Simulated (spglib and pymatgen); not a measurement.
Space group P-3m1 (No. 164); a = 3.854 Å, b = 3.854 Å, c = 5.927 Å, α = 90.00°, β = 90.00°, γ = 120.00°

```
atom  site  symmetry       x       y       z
----  ----  --------  ------  ------  ------
Bi      2d       3m.  0.3333  0.6667  0.2435
O       2d       3m.  0.6667  0.3333  0.3685
O       1a      -3m.  0.0000  0.0000  0.0000
```

The cell is strained by -3 % along [100]; perpendicular directions and fractional coordinates are kept.

Problem. Which space group has the crystal after this change?

Solution. Monoclinic, point group 2/m (order 4, from 12), Pearson symbol mS10. (No energy is implied.) Sites in one of the equivalent settings:

Space group C2/m (No. 12); a = 6.6745 Å, b = 3.7379 Å, c = 5.9273 Å, α = 90.00°, β = 90.00°, γ = 90.00°

```csv
atom,site,symmetry,x,y,z
Bi,4i,m,0.3333,0.0000,0.2435
O,4i,m,0.3333,0.0000,0.6315
O,2a,2/m,0.0000,0.0000,0.0000
```

Coordinates from mp-1017552 of the Materials Project (computed, not measured). Analysis: spglib and pymatgen, 0.01 Å.
